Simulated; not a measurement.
**Optical spectrum of SiO2 (Ima2) with electron-hole interaction**

Wanted: the optical gap of SiO2 (Ima2), as against its quasiparticle gap.

Main program and level: unnamed code; G0W0 and the Bethe-Salpeter equation on LDA, plane waves, PAW.

### 1. Starting point

The structure is orthorhombic, space group Ima2 (No. 46). Conventional cell: a = 10.217 Å, b = 7.958 Å, c = 4.957 Å, α = 90.00°, β = 90.00°, γ = 90.00°. Nearest to Si lie 4 O at 1.61 to 1.62 Å. Nearest to O lie 2 Si at 1.62 Å. Nearest to O lie 2 Si at 1.61 Å. Farther neighbours and most contacts between anions are not listed.

The cell and positions come from the Crystallography Open Database and are kept as given unless a step says otherwise.

### 2. The shift of the conduction bands

G0W0 replaces the xc potential by the self-energy, built once from these orbitals. Only a window of levels is corrected, while the sums run over the empty bands that the input names. This step takes PAW set soft_1 files.

This step: G0W0 on LDA, plane waves, PAW; PAW set soft_1.

File input.yaml:

```yaml
crystal:
  lattice:
    - [-5.1085, 3.97895, 2.47825]
    - [5.1085, -3.97895, 2.47825]
    - [5.1085, 3.97895, -2.47825]
  atoms:
    - { symbol: Si, position: [0.8566, 0.60183, 0.45843] }
    - { symbol: Si, position: [0.1434, 0.39817, 0.54157] }
    - { symbol: Si, position: [0.8566, 0.89817, 0.75477] }
    - { symbol: Si, position: [0.1434, 0.10183, 0.24523] }
    - { symbol: O, position: [0.87536, 0.7641, 0.26992] }
    - { symbol: O, position: [0.49418, 0.60544, 0.73008] }
    - { symbol: O, position: [0.87536, 0.10544, 0.61126] }
    - { symbol: O, position: [0.49418, 0.2641, 0.38874] }
    - { symbol: O, position: [0.9661, 0.79157, 0.67453] }
    - { symbol: O, position: [0.11704, 0.29157, 0.32547] }
    - { symbol: O, position: [0.09431, 0.59431, 0.5] }
    - { symbol: O, position: [0.09431, 0.09431, 0.0] }
kpoints:
  mp_grid: { grid: [4, 4, 4] }
hamiltonian:
  xc: lda
  pseudopotentials: { kind: paw, paw: { folder: soft_1 }, xc_functional: pbe }
scf:
  occupations: { method: fixed }
gw:
  n_empty_bands: 840
  ecut_chi: 150.0
  qp_bands: [v4, c4]
  qp_kpoints: band_edges
  screening: { model: contour_deformation }
```

The run is started by

```console
$ dft run input.yaml --threads 3 --pin off --max-ram 92160MiB --backend cuda --events-out ev --progress --plain --runs-dir out --devices 1 --max-vram 13GiB
```

Numbers of over 12 decimals in the logs are rounded to 6 here.

The log of the run:

```text
GPUs: using 1 of 1 available (devices: 1).
Engine: dft, x86_64-unknown-linux-gnu
Pseudopotentials: kind: paw
Pseudopotential: Si, paw, valence charge 4, recommended cutoff 420 eV (normal), soft_1/Si.paw
Pseudopotential: O, paw, valence charge 6, recommended cutoff 420 eV (normal), soft_1/O.paw
Functional definition: SPW92
  exchange = slater_x
  correlation = pw_c
device memory: the entry about to start is reckoned to put 3.7 GiB on a device that reports 38.3 GiB free (of which the cap on the GPU budget leaves the run 13.0 GiB)
GPU FFT provider: cuFFT
GPU libraries: cuBLAS 13.8.2, cuFFT 12.4.0, cuSOLVER 12.3.4
Crystal: 12 atoms, lattice volume = 201.496 Å³
Basis set: ecut = 420 eV, 3965 PW (Γ)
Bands: 44, of which v1, the nominal top of the filled ones, is band 32 counted from 1 (31 counted from 0)
Symmetry: 4 space group operations
Space group: Ima2 (ITA 46), of the structure as read, at distance tolerance 5.9e-5 Å
k-points: 18 of 64 (time reversal used)
Non-local potential: Si, projectors of the file, l = 0: 2, l = 1: 2, l = 2: 1
Non-local potential: O, projectors of the file, l = 0: 2, l = 1: 2, l = 2: 1
PAW form: soft (Blöchl's): semilocal exchange-correlation on the pseudo side does not see the compensation charge
PAW frozen core: Si, regenerated for the run's functional, and the local potential with it (the file was generated under x = pbe(κ = 0.804, μ = 0.219515), c = pbe(β = 0.066725))
PAW frozen core: O, regenerated for the run's functional, and the local potential with it (the file was generated under x = pbe(κ = 0.804, μ = 0.219515), c = pbe(β = 0.066725))
[...]
k-point 1: bands = [... 28 lower, -1.2822, -1.0408, -0.8134, -0.6249, 5.5983, 7.8210, 8.6565, 8.7221, ... 8 higher]
  k-point 2: bands = [... 28 lower, -1.1184, -1.1121, -0.7222, -0.5875, 6.2869, 6.9121, 8.5869, 8.6902, ... 8 higher]
  k-point 17: bands = [... 28 lower, -1.3955, -0.9810, -0.5105, -0.4875, 7.0862, 7.1689, 7.8616, 8.0395, ... 8 higher]
--- G₀W₀: contour deformation, 6 samples at zero and on the imaginary axis and 2 off it, 64 q-points, 840 empty bands' worth ---
  eigenvalues of the whole cell's RPA ε∞ on this k-mesh (on a slab, of 1 + 4πα/V) = 1.9659, 2.0256, 2.0613; static W/v taken at q = 0 is 0.494008
  gw.qp_kpoints: band_edges: 18 of 18 stored k-points solved, in 1 pass; an edge of the gap read off the rows below is read off those points alone
    ik  band        ε_KS         Σx   Σc(E_QP)       V_xc       Z   E_QP_lin       E_QP  E_QP is
     0    29     -1.2637   -26.0569     4.0494   -20.0979  0.8009    -3.2078    -3.1733  root
     0    30     -1.1095   -26.0577     3.9628   -20.2117  0.8034    -3.0249    -2.9925  root
     0    31     -0.8448   -26.5283     3.9681   -20.7179  0.8035    -2.7169    -2.6870  root
     0    32     -0.6832   -26.2659     3.9529   -20.4691  0.8035    -2.5573    -2.5270  root
     0    33      5.2285    -6.2643    -2.9882   -10.7038  0.8779     6.6905     6.6798  root
     0    34      8.6747    -5.4006    -3.4287   -10.5791  0.8643    10.4444    10.4245  root
     0    35      8.6933    -5.8934    -3.2873   -10.8336  0.8756    10.3628    10.3461  root
     0    36      8.7502    -8.7380    -3.8861   -14.7399  0.8504    10.8978    10.8659  root
[...]
17    33      7.0862    -7.9279    -3.3889   -13.1166  0.8619     8.9056     8.8860  root
    17    34      7.1689    -7.0701    -3.1842   -11.9223  0.8657     8.8533     8.8369  root
    17    35      7.8616    -4.7100    -2.6687    -8.6928  0.8825     9.1854     9.1757  root
    17    36      8.0395    -7.7468    -3.3828   -12.9888  0.8592     9.9209     9.8987  root
[key lines of the parts left out:]
SCF converged after 10 iterations
Free energy (F): -6890.542976 eV
Fermi energy:    -0.399585 eV
```

Wall time 1.8 min (1 × NVIDIA H100 80GB HBM3 (shared by 6 runs) with 3 threads of AMD EPYC 7R13 (Zen 3), shared host); peak memory 4.2 GiB; 3.5 min of CPU time.

Numbers from this step:

- bands summed: 872
- RPA ε∞ on this mesh (eigenvalues): 1.966, 2.026, 2.061
- plane waves in the screening matrix: 817
- q-points in the mesh: 64
- G0W0 gap on the mesh: 8.884 eV
- k of the valence top: 0, -0.5, -0.5
- k of the conduction bottom: 0, 0, 0
- starting gap on the mesh: 5.628 eV
- Z at the valence top: 0.8040
- Z at the conduction bottom: 0.8779
- least direct G0W0 gap on the computed points: 9.207 eV

The gap on the mesh goes from 5.63 eV to 8.88 eV, a correction of +3.26 eV. Between the two edge states, bare exchange in place of the xc potential would open the gap by 10.20 eV, and correlation takes back 6.94 eV.

The least gap on the mesh changes by +3.256 eV and the levels at the start's least direct gap part by 3.295 eV; the latter is taken as a rigid shift (scissors) of the empty bands in the next step.

### 3. Excitons and spectrum

Optical absorption needs the electron-hole interaction, solved here in a basis of vertical transitions on the mesh. The screening is rebuilt for this mesh, statically, with 327 empty bands and 150 eV, which need not match the G0W0 run that gave the shift.

This step: Bethe-Salpeter equation with static RPA screening on LDA, plane waves, PAW; PAW set soft_1.

input.yaml: that of step 2 with these lines changed.

```diff
@@ -26,6 +26,14 @@
 gw:
-  n_empty_bands: 840
-  ecut_chi: 150.0
-  qp_bands: [v4, c4]
-  qp_kpoints: band_edges
-  screening: { model: contour_deformation }
+  n_empty_bands: 327
+  ecut_chi: 150
+  qp_bands: [v1, c1]
+  qp_kpoints: []
+  bse:
+    transition_bands: [v17, c8]
+    qp_source: scissors
+    spin: both
+    broadening: 0.15
+    e_max: 15
+    de: 0.1
+    n_excitons: 12
+    scissors: 3.295
```

The log of the run:

```text
GPUs: using 1 of 1 available (devices: 1).
[...]
GPU FFT provider: cuFFT
GPU libraries: cuBLAS 13.8.2, cuFFT 12.4.0, cuSOLVER 12.3.4
Crystal: 12 atoms, lattice volume = 201.496 Å³
Basis set: ecut = 420 eV, 3965 PW (Γ)
Bands: 44, of which v1, the nominal top of the filled ones, is band 32 counted from 1 (31 counted from 0)
Symmetry: 4 space group operations
[...]
k-points: 18 of 64 (time reversal used)
[...]
GPU buffer pool allocated for 110592 grid points (all kernels)
[...]
SCF iter   1: F=—  HF=-6896.831460 eV  |F-HF|=—  |Δ(HF+E_count)|=         —  Δρ=1.08e-1  dr2=2.11e1  ethr=3.10e-3  ⟨swp⟩=4.9  Hψ=3246  notcnv=0  defer=148
[...]
SCF iter  10: F=-6890.542976 eV  HF=-6890.542976 eV  |F-HF|=8.23e-9  |Δ(HF+E_count)|=   1.98e-8  Δρ=3.17e-6  dr2=1.64e-8  ethr=1.56e-10  ⟨swp⟩=4.1  Hψ=2402  notcnv=0
SCF 1 converged in 10 iterations: F = -6890.542976 eV  dr2 = 1.64e-8
[...]
NSCF: frozen V_eff on 18 k-points
[...]
G₀W₀ screening: q 1/18
[... further progress lines ...]
BSE kernel: spin channel 1/2
BSE solve: spin channel 1/2
BSE kernel: spin channel 2/2
BSE solve: spin channel 2/2
[...]
SCF converged after 10 iterations
Free energy (F): -6890.542976 eV
[...]
Internal energy: -6890.542976 eV  (E = F + TS)
E sigma→0 (E₀):  -6890.542976 eV
Fermi energy:    -0.399585 eV
[...]
--- Band table (eV; the first three rows and the last of 18) ---
  k-point 0: bands = [... 28 lower, -1.2637, -1.1095, -0.8448, -0.6832, 5.2285, 8.6747, 8.6933, 8.7502, ... 8 higher]
  k-point 1: bands = [... 28 lower, -1.2822, -1.0408, -0.8134, -0.6249, 5.5983, 7.8210, 8.6565, 8.7221, ... 8 higher]
  k-point 2: bands = [... 28 lower, -1.1184, -1.1121, -0.7222, -0.5875, 6.2869, 6.9121, 8.5869, 8.6902, ... 8 higher]
  k-point 17: bands = [... 28 lower, -1.3955, -0.9810, -0.5105, -0.4875, 7.0862, 7.1689, 7.8616, 8.0395, ... 8 higher]
--- G₀W₀: static screening alone, 64 q-points, 327 empty bands' worth ---
[...]
bands read: the sum over 359 bands ends inside a degenerate multiplet in 2 slots, whose members it reads at an even weight; the widest, k=7: bands 359 to 360 (counted from 1) at 1/2 each
  no quasiparticle row is asked (gw.qp_kpoints: []): no self-energy is formed
--- BSE, the full Hamiltonian: transition bands 16..40 (1-based), QP source scissors Δ = 3.2950 eV, η = 0.1500 eV ---
  direct gap over the transition bands E_g = 9.2067 eV
  independent-particle ε₂ (isotropic): the first peak in photon energy that reaches 0.5 of the largest value on the photon grid stands at 12.9000 eV
  singlet: D = 8736 transitions (at most N_k N_v N_c = 64·18·8), matrices of 305.32 MB by symmetry, their asymmetry as assembled 1.54e-10
    solver: dense (8736 poles)
    ε₂ (isotropic): the first peak in photon energy that reaches 0.5 of the largest value on the photon grid stands at 9.2000 eV
    lowest excitons Ω (binding E_g − Ω): Ω1 = 7.6645 eV (1.5422 eV) Ω2 = 7.9465 eV (1.2602 eV) Ω3 = 8.0476 eV (1.1590 eV)
  triplet (exchange-off; dark — its exciton energies are the physical product): D = 8736 transitions (at most N_k N_v N_c = 64·18·8), matrices of 305.32 MB by symmetry, their asymmetry as assembled 1.54e-10
    solver: dense (8736 poles)
[...]
```

The job ended after 69 s (1 × NVIDIA H100 80GB HBM3 (shared by 6 runs) with 3 threads; peak memory 3.1 GiB; 2.4 min of CPU time).

bse_excitons_triplet.tsv:

```text
# bse excitons: channel = triplet (dark — its exciton energies are the physical product), n_excitons = 12 (ranked ascending in energy_ev)
# transition_bands = [16, 40] (1-based inclusive; [v17, c8]), kernel dimension D = 8736 (at most N_k N_v N_c = 64 x 18 x 8), memory of the matrices that symmetry leaves = 305317600 bytes
# qp_source = scissors, shift_ev = 3.295000
# broadening_ev = 0.150000
# hamiltonian = full (excitation and de-excitation coupled)
# exchange_cutoff = none
# solver = dense
# direct_gap_ev = 9.206658
# matrix_asymmetry = 1.542451e-10
# rank	energy_ev	weight_ang2	binding_ev
1	7.427808	1.523779e-1	1.778851
2	7.738119	1.056835e-1	1.468540
3	7.744484	3.009284e-3	1.462174
4	7.929875	0.000000e0	1.276783
5	7.968993	4.055079e-3	1.237666
6	8.072618	6.543532e-2	1.134040
7	8.285895	1.771145e-1	0.920763
8	8.293114	7.129762e-1	0.913545
9	8.559013	1.015866e-2	0.647645
10	8.649988	0.000000e0	0.556671
11	8.674655	3.506746e0	0.532004
12	8.702517	1.910860e-1	0.504141
```

Numbers from this step:

```yaml
rpa_eps_infinity_on_this_mesh_eigenvalues: 1.965, 2.024, 2.060
lowest_singlet_exciton: 7.664 eV
binding_of_the_lowest_state_below_the_direct_gap: 1.542 eV
first_strong_exciton_over_a_fiftieth_of_the_strongest_listed: 7.664 eV
direct_gap_of_the_transition_levels: 9.207 eV
transitions_in_the_window: 8736
lowest_triplet_exciton: 7.428 eV
triplet_binding: 1.779 eV
```

The binding is 1.8 times the screened Coulomb term of one mesh cell (0.86 eV), so it is not shown settled.

The lowest singlet stands at 7.664 eV, 1.542 eV under the least direct gap on its mesh.

Singlet. Exciton lines, with heights relative to the strongest:

```csv
position (eV),label,"weight, relative"
7.664,binding 1.542 eV,14
7.946,binding 1.260 eV,15
8.048,binding 1.159 eV,0.5
8.157,binding 1.050 eV,0.0
8.212,binding 0.994 eV,0.6
8.314,binding 0.893 eV,1.0
8.495,binding 0.711 eV,100
8.515,binding 0.691 eV,20
8.589,binding 0.618 eV,0.3
8.720,binding 0.487 eV,0.0
8.745,binding 0.461 eV,99
8.800,binding 0.407 eV,2.5
```

Labels count from the least direct gap. A state built on deeper or higher bands can be bound though it lies near or above that gap.

The ε₂ has structure finer than the step of the table below, so its rows give means over 1 eV, whole bins alone (the curve runs from 0 to 15 eV). Peaks (eV: height): BSE xx 9.3: 3.87, 10.1: 2.57; BSE yy 9.2: 3.84, 10.5: 1.85; BSE zz 9.1: 4.66, 10.0: 1.82; no interaction, no local fields xx 12.8: 2.98; no interaction, no local fields yy 13.0: 2.24.

Lorentzian half-width 0.15 eV; transition window only. Limits: finite bands, cutoff and mesh; exciton not shown settled in the k mesh. ε₂ against photon energy; means over each step:

```csv
photon energy (eV),BSE xx,BSE yy,BSE zz,"no interaction, no local fields xx","no interaction, no local fields yy","no interaction, no local fields zz"
1,0.00138,0.00118,0.00141,6.6e-4,6.2e-4,6.7e-4
2,0.00294,0.00251,0.00300,0.00137,0.00129,0.00139
3,0.00493,0.00419,0.00503,0.00219,0.00206,0.00223
4,0.00779,0.00658,0.00796,0.00320,0.00301,0.00326
5,0.0125,0.0104,0.0128,0.00453,0.00427,0.00462
6,0.0215,0.0177,0.0222,0.00644,0.00607,0.00657
7,0.0458,0.0392,0.0467,0.00938,0.00887,0.00960
8,0.235,0.125,0.198,0.0145,0.0138,0.0150
9,2.07,1.71,2.23,0.0259,0.0267,0.0273
10,1.84,1.40,1.52,0.0800,0.0815,0.0966
11,0.959,1.13,1.18,0.489,0.491,0.533
12,0.853,0.819,1.04,1.30,1.23,1.32
13,0.724,0.734,0.766,2.45,2.12,2.10
14,0.370,0.525,0.335,1.36,1.48,1.85
```

### 4. The same with G0W0 levels in place of the rigid shift

Each level now takes its own G0W0 correction in place of one rigid shift; window or cutoffs may differ too, as the input shows.

input.yaml: that of step 3 with these lines changed.

```diff
@@ -26,14 +26,13 @@
 gw:
-  n_empty_bands: 327
+  n_empty_bands: 601
   ecut_chi: 150
   qp_bands: [v1, c1]
-  qp_kpoints: []
+  screening: { model: contour_deformation }
   bse:
-    transition_bands: [v17, c8]
-    qp_source: scissors
+    transition_bands: [v11, c4]
+    qp_source: gw
     spin: both
     broadening: 0.15
-    e_max: 15
+    e_max: 13
     de: 0.1
     n_excitons: 12
-    scissors: 3.295
```

The log of the run:

```text
GPUs: using 1 of 1 available (devices: 1).
[...]
GPU FFT provider: cuFFT
GPU libraries: cuBLAS 13.8.2, cuFFT 12.4.0, cuSOLVER 12.3.4
Crystal: 12 atoms, lattice volume = 201.496 Å³
Basis set: ecut = 420 eV, 3965 PW (Γ)
Bands: 44, of which v1, the nominal top of the filled ones, is band 32 counted from 1 (31 counted from 0)
Symmetry: 4 space group operations
[...]
k-points: 18 of 64 (time reversal used)
[...]
GPU buffer pool allocated for 110592 grid points (all kernels)
[...]
SCF iter   1: F=—  HF=-6896.831460 eV  |F-HF|=—  |Δ(HF+E_count)|=         —  Δρ=1.08e-1  dr2=2.11e1  ethr=3.10e-3  ⟨swp⟩=4.9  Hψ=3246  notcnv=0  defer=148
[...]
SCF iter  10: F=-6890.542976 eV  HF=-6890.542976 eV  |F-HF|=8.23e-9  |Δ(HF+E_count)|=   1.98e-8  Δρ=3.17e-6  dr2=1.64e-8  ethr=1.56e-10  ⟨swp⟩=4.1  Hψ=2402  notcnv=0
SCF 1 converged in 10 iterations: F = -6890.542976 eV  dr2 = 1.64e-8
[...]
0    25     -1.8963   -25.6044     4.1660   -19.5281  0.7994    -3.8429    -3.8065  root
     0    26     -1.6913   -26.1565     4.1490   -20.1540  0.8002    -3.5774    -3.5447  root
     0    27     -1.6525   -25.8031     4.0956   -19.8130  0.8009    -3.5814    -3.5468  root
     0    28     -1.4720   -25.6950     4.0947   -19.7399  0.8014    -3.3656    -3.3322  root
     0    29     -1.2637   -26.0569     4.1249   -20.0979  0.8011    -3.1295    -3.0977  root
[...]
17    33      7.0862    -7.9279    -3.3415   -13.1166  0.8620     8.9541     8.9334  root
    17    34      7.1689    -7.0701    -3.1401   -11.9223  0.8658     8.8984     8.8810  root
    17    35      7.8616    -4.7100    -2.6375    -8.6928  0.8826     9.2171     9.2069  root
    17    36      8.0395    -7.7468    -3.3339   -12.9888  0.8593     9.9710     9.9476  root
[...]
direct gap over the transition bands E_g = 9.1643 eV
  independent-particle ε₂ (isotropic): no peak inside the photon grid reaches 0.5 of the largest value on it
[...]
solver: dense (2832 poles)
[...]
solver: dense (2832 poles)
[...]
[key lines of the parts left out:]
SCF converged after 10 iterations
Free energy (F): -6890.542976 eV
Fermi energy:    -0.399585 eV
```

The job ended after 2.8 min (1 × NVIDIA H100 80GB HBM3 (shared by 6 runs) with 3 threads; peak memory 3.3 GiB).

This step gave:

```yaml
rpa_eps_infinity_on_this_mesh_eigenvalues: 1.966, 2.025, 2.061
lowest_singlet_exciton: 7.762 eV
binding_of_the_lowest_state_below_the_direct_gap: 1.403 eV
first_strong_exciton_over_a_fiftieth_of_the_strongest_listed: 7.762 eV
direct_gap_of_the_transition_levels: 9.164 eV
transitions_in_the_window: 2832
lowest_triplet_exciton: 7.600 eV
triplet_binding: 1.564 eV
```

The binding is 1.6 times the screened Coulomb term of one mesh cell (0.86 eV), so it is not shown settled.

The lowest singlet stands at 7.762 eV, 1.403 eV under the least direct gap on its mesh; the first exciton run gave 7.664 eV and 1.542 eV.

(Continued in part 2 of 2.)

[Paths, hosts, dates, memory and timing lines, banners, echoed tables and standing remarks are left out of the program output.]

[Logs are printed without paths, hosts, clocks, repeated set-up lines and the standing remarks that a program may print on its own settings, such as how far it seeks lower states.]

[Runs of the session that timed out or met a known fault of the program may be left out.]

[Cells called generated may have been cut or substituted from an entry of the Crystallography Open Database or the Materials Project.]

[Hosts, paths, dates, database ids (printed as entryN), source tags and the programs' standing remarks are cut or masked in the printed files.]
